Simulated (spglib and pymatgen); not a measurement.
## CoNi(AsS)₂ in P2₁

Space group P2₁ (No. 4); a = 5.623 Å, b = 5.633 Å, c = 5.629 Å, α = 90.00°, β = 90.15°, γ = 90.00°

```json
[
 {"atom": "Co", "site": "2a", "symmetry": "1", "x": "0.5064", "y": "0.4924", "z": "0.2576"},
 {"atom": "Ni", "site": "2a", "symmetry": "1", "x": "0.0084", "y": "0.0080", "z": "0.2420"},
 {"atom": "As", "site": "2a", "symmetry": "1", "x": "0.1263", "y": "0.6190", "z": "0.3689"},
 {"atom": "As", "site": "2a", "symmetry": "1", "x": "0.6162", "y": "0.8758", "z": "0.1261"},
 {"atom": "S", "site": "2a", "symmetry": "1", "x": "0.8777", "y": "0.3851", "z": "0.1361"},
 {"atom": "S", "site": "2a", "symmetry": "1", "x": "0.3878", "y": "0.1196", "z": "0.3704"}
]
```

### Question
Do the factor-group analysis of the Γ-point phonons.

### Answer
Point group 2, 12 atoms in the primitive cell, 36 modes. Γ = 18A + 18B. Acoustic: A + 2B. IR active: 17A + 16B. Raman active: 17A + 16B. Silent: none. (Labels as in phonopy's character tables, standard setting.)

Coordinates from mp-1226061 of the Materials Project (computed, not measured). Analysis: spglib and pymatgen, 0.01 Å.
